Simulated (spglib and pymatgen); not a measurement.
Film: Ce(GeRh)2, I4/mmm (No. 139), a = b = 4.1736 Å, c = 10.4541 Å, α = β = γ = 90.00°.

Substrate: Si, Fd-3m, origin choice 1 (No. 227), a = b = c = 5.4437 Å, α = β = γ = 90.00°; face (001).

Q: Find a small coincidence cell for low-index faces of Ce(GeRh)2 on Si (001), and its misfit.

A: Several could match; the one computed here: lattice matching after Zur and McGill, cells up to 250 Å², about 3 % in length and 1 % in angle, strain as put on the film; geometry alone, chemistry at the interface ignored.

| film face | film meshes | substrate meshes | area (Å²) | side 1 (Å) | side 2 (Å) | angle (°) | strain 1 (%) | strain 2 (%) |
|---|---|---|---|---|---|---|---|---|
| (001) | 8 | 9 | 133.4 | 11.55 | 11.55 | 90.0 | -2.2 | -2.2 |
| (100) | none | – | – | – | – | – | – | – |
| (110) | none | – | – | – | – | – | – | – |
| (101) | 10 | 16 | 237.1 | 15.40 | 17.21 | 63.4 | -1.6 | +2.2 |

Si: The structure is the DFT-relaxed one (GGA, GGA+U or r2SCAN) of Materials Project entry mp-149.

Coordinates from mp-5577 of the Materials Project (computed, not measured). By spglib and pymatgen, symprec 0.01 Å.
